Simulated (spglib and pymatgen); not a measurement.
**Mn3ZnC: a form to analyse**

Data:

```
Mn3ZnC
1.0
    3.87554     0.00000     0.00000
    0.00000     3.87554     0.00000
    0.00000     0.00000     3.87554
Mn Zn C
3 1 1
Direct
  0.00000   0.50000   0.50000
  0.50000   0.00000   0.50000
  0.50000   0.50000   0.00000
  0.00000   0.00000   0.00000
  0.50000   0.50000   0.50000
```

**Question.** Determine the space group and list the independent atoms.

**Answer.** Cubic, point group m-3m, Pearson symbol cP5, anti-perovskite structure; the primitive cell holds 5 atoms. Sites, in one of the equivalent choices of origin:

Space group Pm-3m (No. 221); a = b = c = 3.876 Å, α = β = γ = 90.00°

```csv
atom,site,symmetry,x,y,z
Mn,3c,4/mm.m,0.0000,0.5000,0.5000
Zn,1a,m-3m,0.0000,0.0000,0.0000
C,1b,m-3m,0.5000,0.5000,0.5000
```

Coordinates from mp-2930 of the Materials Project (computed, not measured). By spglib and pymatgen, symprec 0.01 Å.
